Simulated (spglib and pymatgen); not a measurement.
# DyNiGe2 structure problem

The cell below is in an arbitrary setting: basis, origin, orientation and order of atoms are not standard.

```yaml
crystal:
  lattice:
    - [2.04127, -8.32384, 0.00000]
    - [0.00000, 16.64769, 0.00000]
    - [0.00000, -16.64769, 4.10933]
  atoms:
    - { symbol: Dy, position: [0.39220, 0.78701, 0.65931] }
    - { symbol: Dy, position: [0.39220, 0.50357, 0.15931] }
    - { symbol: Ge, position: [0.39220, 0.14620, 0.65931] }
    - { symbol: Ge, position: [0.39220, 0.85340, 0.15931] }
    - { symbol: Ge, position: [0.39220, 0.43718, 0.65931] }
    - { symbol: Ge, position: [0.39220, 0.14438, 0.15931] }
    - { symbol: Ni, position: [0.39220, 0.71666, 0.15931] }
    - { symbol: Ni, position: [0.39220, 0.57392, 0.65931] }
```

### Question
Determine the space group and list the independent atoms.

### Answer
Orthorhombic, point group mmm, Pearson symbol oS16; the primitive cell holds 8 atoms. Sites, in one of the equivalent choices of origin:

Space group Cmcm (No. 63); a = 4.0825 Å, b = 16.6477 Å, c = 4.1093 Å, α = β = γ = 90.00°

```csv
atom,site,symmetry,x,y,z
Dy,4c,m2m,0.0000,0.1083,0.2500
Ni,4c,m2m,0.0000,0.3214,0.2500
Ge,4c,m2m,0.0000,0.4581,0.2500
Ge,4c,m2m,0.0000,0.7491,0.2500
```

Coordinates from mp-1078577 of the Materials Project (computed, not measured). (spglib and pymatgen; tolerance 0.01 Å.)
